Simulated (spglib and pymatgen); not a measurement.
# PrNdSb structure problem

An unreduced description of a crystal follows.

```xyz
12
Lattice="4.2543 4.3348 2.3149 -7.6840 12.8115 -9.8690 1.8191 -5.7300 7.3867" Properties=species:S:1:pos:R:3 pbc="T T T"
Nd    -2.2710     2.6898     1.5784
Nd     1.5710    -3.7159     6.5129
Nd    -0.1439     4.8573     2.7359
Nd     3.6981    -1.5485     7.6704
Pr    -1.5784     5.7406    -0.8445
Pr     1.1864     1.1308     2.7066
Pr     4.3907     1.5023     5.2474
Pr    -0.5284     9.7039    -1.0705
Sb    -2.9874     8.0897    -2.6541
Sb    -5.0887    11.5932    -5.3528
Sb     0.8805     7.3548     0.7391
Sb     2.9818     3.8514     3.4379
```

**Question.** Reduce this cell to its standard setting and name the space group.

**Answer.** Tetragonal, point group 4/mmm, Pearson symbol tI12; the primitive cell holds 6 atoms. Sites, in one of the equivalent choices of origin:

Space group I4/mmm (No. 139); a = b = 4.596 Å, c = 17.905 Å, α = β = γ = 90.00°

```json
[
 {"atom": "Pr", "site": "4e", "symmetry": "4mm", "x": "0.0000", "y": "0.0000", "z": "0.3201"},
 {"atom": "Nd", "site": "4c", "symmetry": "mmm.", "x": "0.0000", "y": "0.5000", "z": "0.0000"},
 {"atom": "Sb", "site": "4e", "symmetry": "4mm", "x": "0.0000", "y": "0.0000", "z": "0.1367"}
]
```

Coordinates from mp-1219742 of the Materials Project (computed, not measured). Analysis: spglib and pymatgen, 0.01 Å.
